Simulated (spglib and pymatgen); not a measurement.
```cif
data_Eu2K2O24P8
_chemical_formula_sum 'K2 Eu2 P8 O24'
_space_group_name_H-M_alt 'P21'
_space_group_IT_number 4
_space_group_name_Hall 'P 2yb'
_cell_length_a 7.37956
_cell_length_b 8.60602
_cell_length_c 8.14656
_cell_angle_alpha 90.000
_cell_angle_beta 91.813
_cell_angle_gamma 90.000
loop_
_atom_site_label
_atom_site_type_symbol
_atom_site_symmetry_multiplicity
_atom_site_Wyckoff_symbol
_atom_site_fract_x
_atom_site_fract_y
_atom_site_fract_z
_atom_site_occupancy
K1 K 2 a 0.27360 0.05510 0.71880 1
Eu1 Eu 2 a 0.23540 0.74760 0.24320 1
P1 P 2 a 0.43520 0.12530 0.10020 1
P2 P 2 a 0.37720 0.49460 0.60420 1
P3 P 2 a 0.10320 0.32530 0.10610 1
P4 P 2 a 0.00120 0.10040 0.38090 1
O1 O 2 a 0.43900 0.65690 0.03810 1
O2 O 2 a 0.31330 0.27780 0.13060 1
O3 O 2 a 0.46130 0.34160 0.65030 1
O4 O 2 a 0.99140 0.20450 0.21690 1
O5 O 2 a 0.31750 0.98280 0.07560 1
O6 O 2 a 0.61160 0.05390 0.56760 1
O7 O 2 a 0.16970 0.00120 0.38610 1
O8 O 2 a 0.16780 0.48670 0.65610 1
O9 O 2 a 0.08510 0.48560 0.17640 1
O10 O 2 a 0.54680 0.12980 0.27200 1
O11 O 2 a 0.02940 0.69990 0.47110 1
O12 O 2 a 0.03770 0.29510 0.93150 1
```

Question: Compute the powder pattern for Co Kα radiation (λ = 1.79026 Å).

Answer: Simulated powder pattern, Co Kα, λ = 1.79026 Å (kinematic, ideal powder, no thermal factors, no anomalous dispersion; the 30 strongest lines at most, above 1 %, up to 2θ = 90°):

```json
[
 {"2θ (°)": "17.41", "d (Å)": "5.915", "I/Imax (%)": "92", "hkl": "(011)"},
 {"2θ (°)": "18.39", "d (Å)": "5.600", "I/Imax (%)": "65", "hkl": "(110)"},
 {"2θ (°)": "18.55", "d (Å)": "5.555", "I/Imax (%)": "50", "hkl": "(-1 0 1)"},
 {"2θ (°)": "19.15", "d (Å)": "5.382", "I/Imax (%)": "67", "hkl": "(101)"},
 {"2θ (°)": "24.01", "d (Å)": "4.303", "I/Imax (%)": "29", "hkl": "(020)"},
 {"2θ (°)": "25.40", "d (Å)": "4.071", "I/Imax (%)": "35", "hkl": "(002)"},
 {"2θ (°)": "27.22", "d (Å)": "3.804", "I/Imax (%)": "24", "hkl": "(021)"},
 {"2θ (°)": "28.15", "d (Å)": "3.680", "I/Imax (%)": "18", "hkl": "(012)"},
 {"2θ (°)": "29.49", "d (Å)": "3.518", "I/Imax (%)": "19", "hkl": "(102)"},
 {"2θ (°)": "30.51", "d (Å)": "3.402", "I/Imax (%)": "100", "hkl": "(-1 2 1)"},
 {"2θ (°)": "30.89", "d (Å)": "3.361", "I/Imax (%)": "83", "hkl": "(121)"},
 {"2θ (°)": "31.17", "d (Å)": "3.331", "I/Imax (%)": "55", "hkl": "(-1 1 2)"},
 {"2θ (°)": "31.91", "d (Å)": "3.256", "I/Imax (%)": "31", "hkl": "(112)"},
 {"2θ (°)": "32.89", "d (Å)": "3.162", "I/Imax (%)": "76", "hkl": "(-2 1 1)"},
 {"2θ (°)": "33.59", "d (Å)": "3.098", "I/Imax (%)": "68", "hkl": "(211)"},
 {"2θ (°)": "35.24", "d (Å)": "2.957", "I/Imax (%)": "20", "hkl": "(022)"},
 {"2θ (°)": "38.64", "d (Å)": "2.706", "I/Imax (%)": "19", "hkl": "(031)"},
 {"2θ (°)": "38.85", "d (Å)": "2.691", "I/Imax (%)": "30", "hkl": "(202)"},
 {"2θ (°)": "39.12", "d (Å)": "2.674", "I/Imax (%)": "32", "hkl": "(130)"},
 {"2θ (°)": "40.46", "d (Å)": "2.588", "I/Imax (%)": "33", "hkl": "(013)"},
 {"2θ (°)": "44.50", "d (Å)": "2.364", "I/Imax (%)": "27", "hkl": "(310)"},
 {"2θ (°)": "45.11", "d (Å)": "2.333", "I/Imax (%)": "20", "hkl": "(-2 2 2)+(301)"},
 {"2θ (°)": "47.49", "d (Å)": "2.223", "I/Imax (%)": "34", "hkl": "(132)"},
 {"2θ (°)": "47.82", "d (Å)": "2.209", "I/Imax (%)": "23", "hkl": "(-1 2 3)"},
 {"2θ (°)": "49.22", "d (Å)": "2.149", "I/Imax (%)": "23", "hkl": "(-2 1 3)"},
 {"2θ (°)": "51.01", "d (Å)": "2.079", "I/Imax (%)": "16", "hkl": "(-3 2 1)"},
 {"2θ (°)": "51.75", "d (Å)": "2.051", "I/Imax (%)": "18", "hkl": "(321)"},
 {"2θ (°)": "53.00", "d (Å)": "2.006", "I/Imax (%)": "16", "hkl": "(-1 4 1)"},
 {"2θ (°)": "56.26", "d (Å)": "1.899", "I/Imax (%)": "14", "hkl": "(114)"},
 {"2θ (°)": "57.59", "d (Å)": "1.858", "I/Imax (%)": "20", "hkl": "(240)"}
]
```

The structure is the DFT-relaxed one (GGA, GGA+U or r2SCAN) of Materials Project entry mp-560292. Worked out with spglib and pymatgen to 0.01 Å.
